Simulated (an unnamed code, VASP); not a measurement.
## Cross-check of Si3C3F2 (armchair SiC ribbon N=6 F edges) between VASP and the unnamed code

Wanted: the spread between two codes on one cell, functional and k mesh. Of the first pair: The structure shown is the start of the unnamed-code relaxation below; VASP solves that cell, so the two are compared at the walk's first step.

Main program and level: unnamed code; plane waves, with VASP 6.6.1 beside it; PBE.

## 1. Set-up

The cell holds 16 atoms: 6 Si, 6 C and 4 F. Cell: a = 17.661 Å, b = 7.000 Å, c = 5.370 Å, α = 90.0°, β = 90.0°, γ = 90.0°. Vacuum lies along a and b. The structure's axis is c.

## 2. The unnamed code: relaxation, PBE

The unnamed code runs on its default PAW (the set named soft_2) files.

The two programs are compared at the cell with which this relaxation starts, whose forces are those of its first step.

input.yaml

```yaml
crystal:
  lattice:
    - [17.661, 0.0, 0.0]
    - [0.0, 7.0, 0.0]
    - [0.0, 0.0, 5.37]
  atoms:
    - { symbol: Si, position: [0.280557311, 0.5, 0.0] }
    - { symbol: Si, position: [0.456106315, 0.5, 0.0] }
    - { symbol: Si, position: [0.631655318, 0.5, 0.0] }
    - { symbol: C, position: [0.280557311, 0.5, 0.333333333] }
    - { symbol: C, position: [0.456106315, 0.5, 0.333333333] }
    - { symbol: C, position: [0.631655318, 0.5, 0.333333333] }
    - { symbol: F, position: [0.801810357, 0.5, 0.343575419] }
    - { symbol: F, position: [0.215339386, 0.5, 0.45716946] }
    - { symbol: Si, position: [0.368331813, 0.5, 0.5] }
    - { symbol: Si, position: [0.543880816, 0.5, 0.5] }
    - { symbol: Si, position: [0.71942982, 0.5, 0.5] }
    - { symbol: C, position: [0.368331813, 0.5, 0.833333333] }
    - { symbol: C, position: [0.543880816, 0.5, 0.833333333] }
    - { symbol: C, position: [0.71942982, 0.5, 0.833333333] }
    - { symbol: F, position: [0.198176774, 0.5, 0.843575419] }
    - { symbol: F, position: [0.784647745, 0.5, 0.95716946] }
kpoints:
  mp_grid: { grid: [1, 1, 15] }
scf:
  occupations: { method: fermi_dirac, width: 0.05 }
hamiltonian:
  xc: pbe
relax:
  cell: { fix: [a, b, alpha, beta, gamma] }
  max_steps: 60
```

The run is started by

```sh
> dft run input.yaml --threads 4 --pin off --max-ram 16384MiB --backend cpu --events-out ev --progress --plain --runs-dir out
```

Numbers of over 12 decimals in the logs are rounded to 6 here.

The program printed:

```text
Engine: dft, aarch64-unknown-linux-gnu
Pseudopotentials: kind: paw
Pseudopotential: Si, paw, valence charge 4, recommended cutoff 420 eV (normal), Si.paw
Pseudopotential: C, paw, valence charge 4, recommended cutoff 420 eV (normal), C.paw
Pseudopotential: F, paw, valence charge 7, recommended cutoff 420 eV (normal), F.paw
Functional definition: PBE
  parameter kappa = 0.804
  parameter beta = 0.066725
  exchange = pbe_x(kappa = kappa, mu = beta*pi^2/3)
  correlation = pbe_c(beta = beta)
Crystal: 16 atoms, lattice volume = 663.877 Å³
Basis set: ecut = 420 eV, 12941 PW (Γ), exchange–correlation on 240×96×72 points (8 copies of the dense FFT grid, shifted against one another)
Bands: 54, of which v1, the nominal top of the filled ones, is band 38 counted from 1 (37 counted from 0)
Symmetry: 4 space group operations
Space group: Pmc21 (ITA 26), of the structure as read, at distance tolerance 8.7e-5 Å
k-points: 8 of 15 (time reversal used)
Non-local potential: Si, projectors of the file, l = 0: 2, l = 1: 2, l = 2: 2
Non-local potential: C, projectors of the file, l = 0: 2, l = 1: 2, l = 2: 1
Non-local potential: F, projectors of the file, l = 0: 2, l = 1: 2, l = 2: 1
PAW form: soft (Blöchl's): semilocal exchange-correlation on the pseudo side does not see the compensation charge
PAW one-centre angular grid: Si, 110 points (default); XC on 64 Gauss nodes
PAW one-centre angular grid: C, 110 points (default); XC on 64 Gauss nodes
PAW one-centre angular grid: F, 110 points (default); XC on 64 Gauss nodes
Initial density: superposition of atomic densities (neutral atoms: chi_scale 0, normalization atom), corrected by the library's trained network
Initial wavefunctions: pseudopotential atomic-orbital guess
Functional: x = pbe(κ = 0.804, μ = 0.219515), c = pbe(β = 0.066725)
SCF iter   1: F=—  HF=-8546.745271 eV  |F-HF|=—  |Δ(HF+E_count)|=         —  Δρ=3.71e-3  dr2=9.45e-2  ethr=1.77e-3  ⟨swp⟩=9.1  Hψ=2484  notcnv=0  defer=8
preconditioner: auto → Resta (q_TF=auto, 1.901 Å⁻¹)  ε∞=2.3  [insulator: Δε(μ)=2.242 eV  Ē_g=10.240 eV  σ=0.050 eV  W_gap=1.00  n_scr=80 (ndim 8)  ℏωp=11.9 eV  f_vac=0.588  D(μ)=0.00/eV (n_scr^D=0)  ε∞_Penn≈2.3  vacuum switching on, ρ_ref=7.6e-3 e/Å³]
SCF iter   2: F=—  HF=-8546.739019 eV  |F-HF|=—  |Δ(HF+E_count)|=   6.25e-3  Δρ=1.98e-3  dr2=1.85e-2  ethr=1.24e-4  ⟨swp⟩=2.4  Hψ=770  notcnv=0  defer=80
SCF iter   3: F=—  HF=-8546.741069 eV  |F-HF|=—  |Δ(HF+E_count)|=   2.05e-3  Δρ=8.01e-4  dr2=4.70e-3  ethr=2.44e-5  ⟨swp⟩=2.0  Hψ=613  notcnv=0  defer=80
SCF iter   4: F=—  HF=-8546.743273 eV  |F-HF|=—  |Δ(HF+E_count)|=   2.20e-3  Δρ=1.95e-4  dr2=6.31e-4  ethr=6.18e-6  ⟨swp⟩=2.0  Hψ=576  notcnv=0  defer=80
SCF iter   5: F=—  HF=-8546.743246 eV  |F-HF|=—  |Δ(HF+E_count)|=   2.72e-5  Δρ=9.71e-5  dr2=5.12e-5  ethr=8.30e-7  ⟨swp⟩=2.0  Hψ=602  notcnv=0  defer=80
SCF iter   6: F=—  HF=-8546.743911 eV  |F-HF|=—  |Δ(HF+E_count)|=   6.65e-4  Δρ=4.93e-5  dr2=1.21e-5  ethr=6.73e-8  ⟨swp⟩=2.0  Hψ=708  notcnv=0  defer=80
SCF iter   7: F=—  HF=-8546.743914 eV  |F-HF|=—  |Δ(HF+E_count)|=   3.06e-6  Δρ=1.09e-5  dr2=6.66e-7  ethr=1.60e-8  ⟨swp⟩=2.0  Hψ=640  notcnv=0  defer=80
SCF iter   8: F=—  HF=-8546.743915 eV  |F-HF|=—  |Δ(HF+E_count)|=   3.57e-7  Δρ=5.69e-6  dr2=1.60e-7  ethr=1.32e-10  ⟨swp⟩=5.0  Hψ=1605  notcnv=0
SCF iter   9: F=-8546.743915 eV  HF=-8546.743915 eV  |F-HF|=9.45e-9  |Δ(HF+E_count)|=   1.71e-8  Δρ=1.31e-6  dr2=7.43e-9  ethr=1.32e-10  ⟨swp⟩=5.0  Hψ=1491  notcnv=0
SCF 1 converged in 9 iterations: F = -8546.743915 eV  dr2 = 7.43e-9
  greatest PAW one-centre occupation: 0.934 electrons in one spin orbital (limit 2), on the F atom at site 15 (counted from 0), in its partial waves of l = 0
relax step   1: F+E_penalty+E_count = -8546.74391475 eV  Δ(F+E_penalty+E_count) = +0.000e0 eV  max|allowed force component| = 2.983e0 eV/Å  Δτ_max = 0.0000 Å  P = +0.231 GPa  Ω = 663.877 Å³  fix = [a, b, alpha, beta, gamma]  reactions: a -1.236, b +0.275 GPa  (9 SCF iters, dr2 threshold 1.00e-7 eV, accepted)
[...]
relax step   7: F+E_penalty+E_count = -8547.77876624 eV  Δ(F+E_penalty+E_count) = -1.346e-2 eV  max|allowed force component| = 2.936e-3 eV/Å  Δτ_max = 0.0000 Å  P = +0.119 GPa  Ω = 677.442 Å³  fix = [a, b, alpha, beta, gamma]  reactions: a +0.004, b +0.279 GPa  stress off target by 7.55e-2 GPa on what of the cell is left free  SCF on the basis re-selected at this cell (its energy is not comparable with the rows above)  (7 SCF iters)
[...]
relax step   8: F+E_penalty+E_count = -8547.77851849 eV  Δ(F+E_penalty+E_count) = +2.478e-4 eV  max|allowed force component| = 2.515e-3 eV/Å  Δτ_max = 0.0015 Å  P = +0.095 GPa  Ω = 677.889 Å³  energy of the carried Pulay correction = -3.520e-4 eV  fix = [a, b, alpha, beta, gamma]  reactions: a +0.005, b +0.278 GPa  (6 SCF iters, dr2 threshold 1.42e-8 eV, accepted)
[...]
relax step   9: F+E_penalty+E_count = -8547.77886783 eV  Δ(F+E_penalty+E_count) = -3.493e-4 eV  max|allowed force component| = 2.547e-3 eV/Å  Δτ_max = 0.0000 Å  P = +0.095 GPa  Ω = 677.889 Å³  fix = [a, b, alpha, beta, gamma]  reactions: a +0.005, b +0.278 GPa  stress off target by 2.63e-3 GPa on what of the cell is left free  SCF on the basis re-selected at this cell (its energy is not comparable with the rows above)  (6 SCF iters)
basis re-selected at this cell: Δ(F+E_penalty+E_count) = -3.493e-4 eV, ΔP = +0.000 GPa vs the last step (what re-selecting the basis moved, of the pressure what is left beyond the Pulay correction that the steps carried, after the strain that the cell walked since its last selection, with what the two solves' SCF thresholds leave and, on support functions, any second-order correction that the steps lacked; it is no m [...]
SCF converged after 6 iterations
Free energy (F): -8547.778868 eV
Harris-Foulkes:  -8547.778868 eV  (|F-HF|=3.11e-9)
Internal energy: -8547.778868 eV  (E = F + TS)
E sigma→0 (E₀):  -8547.778868 eV
Fermi energy:    -0.942948 eV
--- Per-component energies (eV) ---
  E_band       = -764.869480
  E_kinetic    = 1609.842432
  E_local      = -10837.977886  (includes V_loc(G=0)·N_el)
  E_nonlocal   = 608.007269
  E_hartree    = 4607.172400
  E_xc         = -934.679239
  E_vxc        = -1040.956032  (∫ρ·V_xc dr)
  E_paw        = -4473.564464  (= ΣΔE_a)
  E_vpaw       = -318.138499  (= ΣTr[D̂ρ^β])
  E_aug_tail   = 0.008303  (compensation charges beyond the density's cutoff)
  E_ewald      = 873.412317
  E_smearing   = -0.000000  (= −TS)
  E_closure    = 0.000000  (closes the sum)
  Σ components = -8547.778868   (vs F -8547.778868, Δ=0.00e0)
--- Forces (eV/Å), atoms counted from 1 ---
  atom   1  Si     0.00254731    -0.00000000    -0.00214154
  atom   2  Si     0.00081564    -0.00000000    -0.00235825
  atom   3  Si    -0.00016036     0.00000000    -0.00111487
  atom   4  C     -0.00131039     0.00000000     0.00131698
  atom   5  C     -0.00016340     0.00000000     0.00245169
  atom   6  C      0.00019955    -0.00000000     0.00113186
  atom   7  F      0.00134919    -0.00000000     0.00071622
  atom   8  F     -0.00097795     0.00000000     0.00000706
  atom   9  Si     0.00016036    -0.00000000    -0.00111487
  atom  10  Si    -0.00081564     0.00000000    -0.00235825
  atom  11  Si    -0.00254731     0.00000000    -0.00214154
  atom  12  C     -0.00019955     0.00000000     0.00113186
  atom  13  C      0.00016340    -0.00000000     0.00245169
  atom  14  C      0.00131039    -0.00000000     0.00131698
  atom  15  F     -0.00134919     0.00000000     0.00071622
  atom  16  F      0.00097795    -0.00000000     0.00000706
  max |Σ_I F_I| component: 1.83e-5 eV/Å
--- Stress (GPa, compression-positive) ---
        0.004974      -0.000000      -0.000000
       -0.000000       0.278445      -0.000000
       -0.000000      -0.000000       0.002630
  P = ⅓ Tr σ = 0.0953 GPa (0.953 kbar)
--- Relaxed structure (7 steps of the walk, 7 accepted, 2 SCFs on fresh bases) ---
  F+E_penalty+E_count = -8547.77886783 eV   max|allowed force component| = 2.547e-3 eV/Å   (the final SCF, on the basis selected at the relaxed cell)
  cell:  # Å, volume = 677.8891 Å³
    - [17.661, 0.0, 0.0]
    - [0.0, 7.0, 0.0]
    - [0.0, 0.0, 5.483342]
  atoms:
    - { symbol: Si, position: [0.286827, 0.500000, 0.00595819] }
    - { symbol: Si, position: [0.456984, 0.500000, -0.00417424] }
    - { symbol: Si, position: [0.629966, 0.500000, -0.00184277] }
    - { symbol: C, position: [0.284219, 0.500000, 0.326632] }
    - { symbol: C, position: [0.456411, 0.500000, 0.324622] }
    - { symbol: C, position: [0.630231, 0.500000, 0.326433] }
    - { symbol: F, position: [0.795787, 0.500000, 0.391597] }
    - { symbol: F, position: [0.213526, 0.500000, 0.431519] }
    - { symbol: Si, position: [0.370022, 0.500000, 0.498157] }
    - { symbol: Si, position: [0.543003, 0.500000, 0.495826] }
    - { symbol: Si, position: [0.713160, 0.500000, 0.505958] }
    - { symbol: C, position: [0.369756, 0.500000, 0.826433] }
    - { symbol: C, position: [0.543576, 0.500000, 0.824622] }
    - { symbol: C, position: [0.715768, 0.500000, 0.826632] }
    - { symbol: F, position: [0.204200, 0.500000, 0.891597] }
    - { symbol: F, position: [0.786461, 0.500000, 0.931519] }
```

It took 53 s on 4 threads of Arm Neoverse V2, shared host; peak memory 1.1 GiB.

[end of part 1 of 2]

[Lines on the potential files, build, host, timing and source positions are cut from VASP's logs without a mark.]

[Logs are printed without paths, hosts, clocks, repeated set-up lines and the standing remarks that a program may print on its own settings, such as how far it seeks lower states.]

[Hosts, paths, dates, database ids (printed as entryN), source tags and the programs' standing remarks are cut or masked in the printed files.]

[VASP runs that did not converge can be left out without a line of their own.]
